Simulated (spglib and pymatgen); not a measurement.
```yaml
crystal:
  lattice:
    - [-2.58419, 2.58419, 5.17384]
    - [2.58419, -2.58419, 5.17384]
    - [2.58419, 2.58419, -5.17384]
  atoms:
    - { symbol: Si, position: [0.25000, 0.75000, 0.50000] }
    - { symbol: Si, position: [0.75000, 0.25000, 0.50000] }
    - { symbol: Si, position: [0.50000, 0.50000, 0.00000] }
    - { symbol: Ni, position: [0.00000, 0.00000, 0.00000] }
    - { symbol: P, position: [0.63987, 0.63987, 0.51700] }
    - { symbol: P, position: [0.36013, 0.87713, 0.00000] }
    - { symbol: P, position: [0.12287, 0.12287, 0.48300] }
    - { symbol: P, position: [0.87713, 0.36013, 0.00000] }
```

Compute the reciprocal basis b1, b2, b3 (a_i·b_j = 2π δ_ij).

rows in 1/Å:
```
0.0000  1.2157  0.6072
1.2157  0.0000  0.6072
1.2157  1.2157  0.0000
```

Zone volume 1.795 Å⁻³.

Reduce the Γ-centred 10×10×10 Monkhorst–Pack mesh by symmetry and time reversal: how many points are left?

102 of 1000.

Structure: Materials Project mp-8311, relaxed with DFT. By spglib and pymatgen, symprec 0.01 Å.
